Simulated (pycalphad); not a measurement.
An equivalent pycalphad script:

```python
from pycalphad import Database, equilibrium, calculate, variables as v
import numpy as np
db = Database('COST507.tdb')
comps = ['TI', 'AL', 'VA']
phases = ['AL11TI5', 'AL2TI', 'AL3M_D022', 'ALM_D019', 'ALTI', 'BCC_A2', 'FCC_A1', 'HCP_A3', 'LIQUID']
eq = equilibrium(db, comps, phases, {v.X('AL'): 0.2498, v.T: np.arange(2600, 499, -75), v.P: 101325, v.N: 1}, output=['HM', 'SM'])
```

All values are pycalphad results on the COST 507 light-alloy database (1999) (1 atm), not direct measurements. The data set is of 1999 and partly superseded. Phase fractions are per mole of atoms. Kinetics are ignored, which matters at the lower temperatures.

Results at three of the temperatures:

```
T = 2600.00 K, P = 101325 Pa, N = 1 mol of atoms
G = -203174 J/mol, H = 76772 J/mol, S = 107.67 J/(mol K)  (SER reference)
chemical potentials (J/mol): Ti -195584, Al -225968
phase             fraction      x(Ti)      x(Al)
LIQUID              1.0000     0.7502     0.2498
```

```
T = 1775.00 K, P = 101325 Pa, N = 1 mol of atoms
G = -122200 J/mol, H = 27452 J/mol, S = 84.31 J/(mol K)  (SER reference)
chemical potentials (J/mol): Ti -111863, Al -153244
phase             fraction      x(Ti)      x(Al)
BCC_A2              1.0000     0.7502     0.2498
```

```
T = 950.00 K, P = 101325 Pa, N = 1 mol of atoms
G = -62833 J/mol, H = -8071 J/mol, S = 57.64 J/(mol K)  (SER reference)
chemical potentials (J/mol): Ti -46330, Al -112395
phase             fraction      x(Ti)      x(Al)
ALM_D019            1.0000     0.7502     0.2498
```

Changes of the phase set, refined by bisection:

```
T (°C)       phases above       phases below
------  -----------------  -----------------
1711.4             LIQUID    BCC_A2 + LIQUID
1709.3    BCC_A2 + LIQUID             BCC_A2
1195.8             BCC_A2    BCC_A2 + HCP_A3
1173.8    BCC_A2 + HCP_A3             HCP_A3
1136.6             HCP_A3  ALM_D019 + HCP_A3
1076.1  ALM_D019 + HCP_A3           ALM_D019
```

Database names, with the compositions (at.%) that they take in these runs: ALM_D019: Ti 74 Al 25. BCC_A2 is bcc; HCP_A3 is hcp.
